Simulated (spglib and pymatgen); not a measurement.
Fe(PdSe)2 in Ibam

Space group Ibam (No. 72); a = 5.9501 Å, b = 10.7094 Å, c = 5.0994 Å, α = β = γ = 90.00°

| atom | site | symmetry | x | y | z |
|---|---|---|---|---|---|
| Fe | 4a | 222 | 0.0000 | 0.0000 | 0.2500 |
| Pd | 8j | ..m | 0.3800 | 0.1113 | 0.0000 |
| Se | 8j | ..m | 0.2982 | 0.3561 | 0.0000 |

### Question
Do the factor-group analysis of the Γ-point phonons.

### Answer
Point group mmm, 10 atoms in the primitive cell, 30 modes. Γ = 4Ag + 5B1g + 3B2g + 3B3g + 2Au + 3B1u + 5B2u + 5B3u. Acoustic: B1u + B2u + B3u. IR active: 2B1u + 4B2u + 4B3u. Raman active: 4Ag + 5B1g + 3B2g + 3B3g. Silent: 2Au. (Labels as in phonopy's character tables, standard setting.)

Structure: Materials Project mp-12466, relaxed with DFT. By spglib and pymatgen, symprec 0.01 Å.
